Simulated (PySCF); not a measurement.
A run for PySCF: R-BP86/6-31G* on CH5GaO2 (SMILES C[O][GaH][OH]).

```python
from pyscf import gto, scf, dft, mp
from pyscf.data.elements import chemcore

mol = gto.M(
    atom='''
    C    -1.50795353    0.28134049   -0.11848107
    O    -0.68409224   -0.87457728   -0.07841024
    Ga    1.09115046   -0.82060257   -0.18609599
    O     1.71954470    0.85565737   -0.35135934
    H    -0.93625808    1.20675681   -0.23019043
    H    -2.20435907    0.20019196   -0.95804565
    H    -2.09074050    0.34305937    0.80513170
    H     1.93595604   -2.11488304   -0.13637873
    H     2.67675221    0.92305689   -0.41233542
    ''',
    basis='6-31g*',
    cart=True,
    charge=0, spin=0, verbose=3, max_memory=1800)
mf = dft.RKS(mol, xc='b88,p86')
mf.conv_tol = 1e-8
mf.max_cycle = 100
mf.kernel()
if not mf.converged:
    mf = mf.newton().run(mf.mo_coeff, mf.mo_occ)
```

### Question
Predict the final total energy.

### Answer
-2116.4299 hartree.
